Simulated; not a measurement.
Consider the energy of the reaction as written. Reaction: 8 Zr (hcp) + 4 N2 (gas) → cell A. Negative: the products are lower in energy.

Cell A: a slab of ZrN (rock salt, Fm-3m) cut along (100), 16 atoms, oblique cell of 3.25 × 4.59 Å (10.6 Å²), symmetry P4/nmm within 0.02 Å, 16.2 Å thick under 16 Å of vacuum, in-plane vectors held at the crystal's; planes from bottom to top: ZrN × 8; all atoms within 0.5 Å of the crystal's sites, in a cell too small to show a reconstruction; partly filled levels (a metallic host or states in the gap) with PBE; spin state with PBE: run without spin, k-point mesh 13×9×1.
```
CELL_PARAMETERS angstrom
      3.24859     0.00000     0.00000
     -3.24859     3.24859     0.00000
      0.00000     0.00000    32.07970
ATOMIC_POSITIONS crystal
  N  0.00000 0.00000 0.32052
  N  0.00000 0.50000 0.24750
  N  0.00000 0.00000 0.46331
  N  0.00000 0.50000 0.39332
  N  0.00000 0.00000 0.60668
  N  0.00000 0.50000 0.53669
  N  0.00000 0.00000 0.75250
  N  0.00000 0.50000 0.67948
  Zr 0.00000 0.00000 0.25306
  Zr 0.00000 0.50000 0.32136
  Zr 0.00000 0.00000 0.39208
  Zr 0.00000 0.50000 0.46483
  Zr 0.00000 0.00000 0.53517
  Zr 0.00000 0.50000 0.60792
  Zr 0.00000 0.00000 0.67864
  Zr 0.00000 0.50000 0.74694
```

Reference: Zr (hcp, P6₃/mmc), 2 atoms in the cell, k-point mesh 24×24×12 on the run's own vectors. Conventional cell: a = b = 3.231 Å, c = 5.178 Å, α = β = 90.00°, γ = 120.00°.

Reference: an isolated N2 molecule (singlet) in a box of 11 × 11 × 13 Å.

All numbers come from an electronic-structure code, plane waves with PAW, the program's default PAW set, cutoff 420 eV, 500 eV for r2SCAN. The structures are at rest with PBE, within the held lattices; other levels are single points on them. Neutral cells; Fermi-Dirac smearing of at most 0.10 eV in the solids, energies taken to zero width. The lattices are those relaxed with PBE, so at other levels the solids can be strained, which adds to the spread. A dispersion term (D3(BJ), or D4 for r2SCAN) was computed beside these levels and is taken off wherever the name lacks it. Static lattices, no vibrational contributions. The structures are the rest points that the relaxations reached, not proven lowest. Values are for these cell sizes.

### Question
What is the computed value (r2SCAN)?

### Answer
-29.08 eV, for 8 Zr (hcp) + 4 N2 (gas) → cell A.

### Question
How does the value move with the functional?

### Answer
```tsv
Method	value (eV)	less r2SCAN
PBE	-25.92	3.16
```

The levels shown span 3.16 eV, from r2SCAN (-29.08) to PBE (-25.92).
